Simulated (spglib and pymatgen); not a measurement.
A powder of YbC₂ is tetragonal.

Simulated powder pattern, Cu Kα1, λ = 1.54056 Å (kinematic, ideal powder, no thermal factors, no anomalous dispersion; the 18 strongest lines at most, above 1 %, up to 2θ = 90°):

```json
[
 {"2θ (°)": "27.15", "I/Imax (%)": "100"},
 {"2θ (°)": "27.74", "I/Imax (%)": "33"},
 {"2θ (°)": "33.17", "I/Imax (%)": "49"},
 {"2θ (°)": "43.77", "I/Imax (%)": "39"},
 {"2θ (°)": "47.62", "I/Imax (%)": "17"},
 {"2θ (°)": "48.70", "I/Imax (%)": "28"},
 {"2θ (°)": "55.68", "I/Imax (%)": "31"},
 {"2θ (°)": "56.01", "I/Imax (%)": "19"},
 {"2θ (°)": "67.83", "I/Imax (%)": "8.7"},
 {"2θ (°)": "69.63", "I/Imax (%)": "5.5"},
 {"2θ (°)": "70.49", "I/Imax (%)": "19"},
 {"2θ (°)": "76.24", "I/Imax (%)": "6.3"},
 {"2θ (°)": "76.52", "I/Imax (%)": "7.6"},
 {"2θ (°)": "77.62", "I/Imax (%)": "6.0"},
 {"2θ (°)": "78.44", "I/Imax (%)": "7.9"},
 {"2θ (°)": "79.34", "I/Imax (%)": "7.7"},
 {"2θ (°)": "85.98", "I/Imax (%)": "11"},
 {"2θ (°)": "89.54", "I/Imax (%)": "5.3"}
]
```

Problem. What lattice and cell parameters give these lines?

Solution. Centring I, a = b = 3.816 Å, c = 6.428 Å, α = β = γ = 90.00°. Lines: 27.15° (101), 27.74° (002), 33.17° (110), 43.77° (112), 47.62° (200), 48.70° (103), 55.68° (211), 56.01° (202), 67.83° (114), 69.63° (220), 70.49° (213), 76.24° (301), 76.52° (222), 77.62° (204), 78.44° (105), 79.34° (310), 85.98° (312), 89.54° (303). The structure behind the pattern has space group I4/mmm (No. 139); the lines alone need not fix it.

The structure is the DFT-relaxed one (GGA, GGA+U or r2SCAN) of Materials Project entry mp-1100. (spglib and pymatgen; tolerance 0.01 Å.)
